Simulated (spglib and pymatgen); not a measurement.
Rb$_{3}$MgH$_{5}$: one structure

Given:

```cif
data_H20Mg4Rb12
_chemical_formula_sum 'Rb12 Mg4 H20'
_space_group_name_H-M_alt 'P 1'
_space_group_IT_number 1
_cell_length_a 8.07156
_cell_length_b 8.07156
_cell_length_c 12.32894
_cell_angle_alpha 90.000
_cell_angle_beta 90.000
_cell_angle_gamma 90.000
loop_
_space_group_symop_operation_xyz
  'x, y, z'
loop_
_atom_site_label
_atom_site_type_symbol
_atom_site_fract_x
_atom_site_fract_y
_atom_site_fract_z
_atom_site_occupancy
Rb1 Rb 0.00000 0.50000 0.48823 1
Rb2 Rb 0.50000 0.00000 0.01177 1
Rb3 Rb 0.50000 0.00000 0.51177 1
Rb4 Rb 0.00000 0.50000 0.98823 1
Rb5 Rb 0.68710 0.68710 0.75000 1
Rb6 Rb 0.81290 0.18710 0.75000 1
Rb7 Rb 0.31290 0.31290 0.75000 1
Rb8 Rb 0.18710 0.81290 0.75000 1
Rb9 Rb 0.81290 0.81290 0.25000 1
Rb10 Rb 0.68710 0.31290 0.25000 1
Rb11 Rb 0.18710 0.18710 0.25000 1
Rb12 Rb 0.31290 0.68710 0.25000 1
Mg1 Mg 0.00000 0.00000 0.50000 1
Mg2 Mg 0.50000 0.50000 0.50000 1
Mg3 Mg 0.50000 0.50000 0.00000 1
Mg4 Mg 0.00000 0.00000 0.00000 1
H1 H 0.00000 0.50000 0.72907 1
H2 H 0.50000 0.00000 0.77093 1
H3 H 0.50000 0.00000 0.27093 1
H4 H 0.00000 0.50000 0.22907 1
H5 H 0.40077 0.65311 0.59188 1
H6 H 0.84689 0.90077 0.59188 1
H7 H 0.59923 0.34689 0.59188 1
H8 H 0.15311 0.09923 0.59188 1
H9 H 0.90077 0.84689 0.90812 1
H10 H 0.34689 0.59923 0.90812 1
H11 H 0.09923 0.15311 0.90812 1
H12 H 0.65311 0.40077 0.90812 1
H13 H 0.09923 0.84689 0.40812 1
H14 H 0.65311 0.59923 0.40812 1
H15 H 0.90077 0.15311 0.40812 1
H16 H 0.34689 0.40077 0.40812 1
H17 H 0.59923 0.65311 0.09188 1
H18 H 0.15311 0.90077 0.09188 1
H19 H 0.40077 0.34689 0.09188 1
H20 H 0.84689 0.09923 0.09188 1
```

Find the space group, the conventional cell and the occupied Wyckoff positions.

Tetragonal, point group 4/mmm, Pearson symbol tP36; the primitive cell holds 36 atoms. Sites, in one of the equivalent choices of origin:

Space group P4/ncc, origin choice 1 (No. 130); a = b = 8.0716 Å, c = 12.3289 Å, α = β = γ = 90.00°

| atom | site | symmetry | x | y | z |
|---|---|---|---|---|---|
| Rb | 4c | 4.. | 0.5000 | 0.0000 | 0.0118 |
| Rb | 8f | ..2 | 0.1871 | 0.1871 | 0.2500 |
| Mg | 4b | -4.. | 0.0000 | 0.0000 | 0.0000 |
| H | 4c | 4.. | 0.0000 | 0.5000 | 0.2291 |
| H | 16g | 1 | 0.4008 | 0.3469 | 0.0919 |

The structure is the DFT-relaxed one (GGA, GGA+U or r2SCAN) of Materials Project entry mp-23948. Worked out with spglib and pymatgen to 0.01 Å.
